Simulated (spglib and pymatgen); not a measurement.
## Mn₇BiO₁₂ in C2/m

Space group C2/m (No. 12); a = 10.700 Å, b = 7.558 Å, c = 7.589 Å, α = 90.00°, β = 134.79°, γ = 90.00°

```csv
atom,site,symmetry,x,y,z
Mn,2d,2/m,0.0000,0.5000,0.5000
Mn,2c,2/m,0.5000,0.5000,0.5000
Mn,2b,2/m,0.0000,0.5000,0.0000
Mn,4e,-1,0.2500,0.2500,0.0000
Mn,4f,-1,0.2500,0.2500,0.5000
Bi,2a,2/m,0.0000,0.0000,0.0000
O,8j,1,0.0053,0.1754,0.3143
O,4i,m,0.3026,0.0000,0.1335
O,4i,m,0.3145,0.0000,0.4958
O,8j,1,0.1744,0.3080,0.1663
```

Q: How many optical modes are there at Γ, of which symmetry, and which show in IR and Raman spectra?

A: Point group 2/m, 20 atoms in the primitive cell, 60 modes. Γ = 10Ag + 8Bg + 18Au + 24Bu. Acoustic: Au + 2Bu. IR active: 17Au + 22Bu. Raman active: 10Ag + 8Bg. Silent: none. (Labels as in phonopy's character tables, standard setting.)

Q: Which tensor components does the point group allow?

A: Point group: 2/m
Centre of inversion: yes
Chiral (Sohncke) group: no
Spontaneous polarisation: forbidden
Dielectric tensor: 4 independent; non-zero ε11, ε22, ε33, ε13
Piezoelectric tensor: all zero
Elastic tensor: 13 independent; non-zero C11, C12, C13, C15, C22, C23, C25, C33, C35, C44, C46, C55, C66

(Cartesian frame: b along y, a along x; Voigt indices.)

Coordinates from mp-1189861 of the Materials Project (computed, not measured). (spglib and pymatgen; tolerance 0.01 Å.)
